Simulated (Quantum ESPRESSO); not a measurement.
Quantum ESPRESSO is run on Sr₂H₅Rh (I4mm, 8 atoms in the cell), and the run fails. The aim is a self-consistent single point with DFT, PBEsol, plane waves, PseudoDojo standard norm-conserving (PBESOL) pseudopotentials.

Cell that was meant: a = 5.4112 Å, b = 5.4112 Å, c = 5.4112 Å, α = 88.43°, β = 59.09°, γ = 59.09°.

Part of the input:

```fortran
  occupations = 'smearing'
  smearing = 'fd'
  degauss = 0.0036749
  input_dft = 'tb09'
/
&electrons
  conv_thr = 1.0d-9
```

The program printed (abridged):

```
 %%%%%%%%%%%%%%%%%%%%%%%%%%%%%%%%%%%%%%%%%%%%%%%%%%%%%%%%%%%%%%%%%%%%%%%%%%%%%%
     Error in routine set_dft_from_name (2):
     libxc needed for this functional
 %%%%%%%%%%%%%%%%%%%%%%%%%%%%%%%%%%%%%%%%%%%%%%%%%%%%%%%%%%%%%%%%%%%%%%%%%%%%%%

     stopping ...
```

Question: From the messages shown, name the fault and mend the input.

Answer: The fault is a functional that needs a library missing from this build. The functional is available through Libxc alone, and this build has none. To fix it, use a built-in functional, or a build with Libxc. The program stopped before any SCF iteration.

An input that runs soundly differs in these lines (not the only fix; some lines may just follow from the change or write a value another way):
```diff
-  input_dft = 'tb09'
```

With that input, the run converged in 10 iterations: free energy E − TS -5133.8724 eV; top of the valence band (on the code's own zero) 7.74 eV; gap on the k-point mesh 0.57 eV; pressure -1.44 GPa; largest force (vector length) 0.196 eV/Å (DFT, PBEsol, plane waves, PseudoDojo standard norm-conserving (PBESOL) pseudopotentials).

On the sound input: the starting cell comes from a database of computed structures (which also holds hypothetical and non-ambient phases and stackings), without a prior relaxation at this level.
